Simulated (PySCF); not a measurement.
Gas-phase reaction: 2 Si(OH)4 + SiH2 = H3SiOH + Si2O(OH)6

Computed with PySCF and rigid-rotor harmonic-oscillator thermochemistry at 1 bar. † marks an energy on the PBE0/def2-TZVP geometry and frequencies. MP2 freezes the core. All species are closed-shell singlets. H3SiOH, Si2O(OH)6: computed as isolated molecules; such fragments, hydroxides, amides, oligomers or adducts are transient or little studied in the gas. MP2 isn't extrapolated to the basis-set limit.

```
level               ΔH°(298 K), kJ
------------------  --------------
MP2/def2-TZVPP†               -352
PBE/def2-TZVP†                 [?]
PBE0/def2-SVP†                -335
LDA/def2-TZVP†                -363
ωB97X-V/def2-TZVP†             [?]
```

What belongs in the gaps?


- PBE/def2-TZVP†, ΔH°(298 K), kJ: -321
- ωB97X-V/def2-TZVP†, ΔH°(298 K), kJ: -352
